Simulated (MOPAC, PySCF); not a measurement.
Dissociation curve of AlF, singlet.

Levels: PM3, restricted, heats of formation (MOPAC); UMP2 = MP2 on UHF/cc-pVDZ, 6 core orbitals frozen in PySCF; RHF/cc-pVDZ (PySCF); RKS-PBE0 = restricted PBE0/cc-pVDZ (PySCF); RCCSD(T) = CCSD(T) on RHF/cc-pVDZ, 6 core orbitals frozen in PySCF.

Energies are in eV, each relative to the lowest point of its own curve near equilibrium.

```
R / Å    PM3   UMP2    RHF  RKS-PBE0  RCCSD(T)
-----  -----  -----  -----  --------  --------
1.33       ?  3.734  3.474     3.589     3.726
1.41   1.448  1.971  1.782     1.883     1.967
1.51   0.445  0.722  0.611     0.679     0.721
1.58   0.105  0.268  0.203     0.246     0.268
1.62   0.019  0.119      ?     0.106     0.119
1.66   0.000  0.033      ?         ?     0.034
1.70   0.039  0.000  0.000     0.000     0.000
1.75   0.154  0.018  0.040     0.023     0.017
1.82   0.409  0.130  0.178     0.138     0.128
1.93   0.933  0.445  0.521     0.448     0.438
2.06   1.574  0.940  1.034     0.928     0.924
2.25   2.316  1.747  1.845     1.698     1.716
2.50   3.195  2.784  2.857     2.672     2.725
2.71   4.261  3.560  3.602     3.391     3.471
3.00   5.709  5.409  4.467     4.219     4.323
3.31   6.580  6.085  5.217     4.918     5.010
3.64   7.129  6.318  5.866     5.491     5.457
4.09       ?  6.433  6.565     6.055     5.116
4.49   8.005  6.472  7.047     6.404         ?
4.95   8.281  6.491  7.474     6.687     8.229
5.87   8.756  6.503  8.041     7.022     8.712
6.63   8.876  6.505  8.339     7.168         —
```

### Question
Complete the blanks.

### Answer

- 1.33, PM3: 2.790
- 1.62, RHF: 0.078
- 1.66, RHF: 0.014
- 1.66, RKS-PBE0: 0.028
- 4.09, PM3: 7.666
- 4.49, RCCSD(T): 2.319

A dash means that the run gave no value there, or that the column was ended at a point which the program doubted or which failed a test of continuity chosen for this set; such a test can also cut sound points.

The restricted form behind PM3, RHF, RKS-PBE0 keeps the bonding electrons paired and can't separate into open-shell fragments. The unrestricted determinant behind UMP2 is spin-contaminated at 3.00 to 6.63 Å (<S²> up to 1.0, against 0.00 for a pure singlet). At the longest distance RKS-PBE0 leaves fractional charges on the fragments, a sign of delocalisation error or of the restricted form. The T1 diagnostic of CCSD on the restricted reference of RCCSD(T) exceeds 0.045 at 3.00 to 6.63 Å.
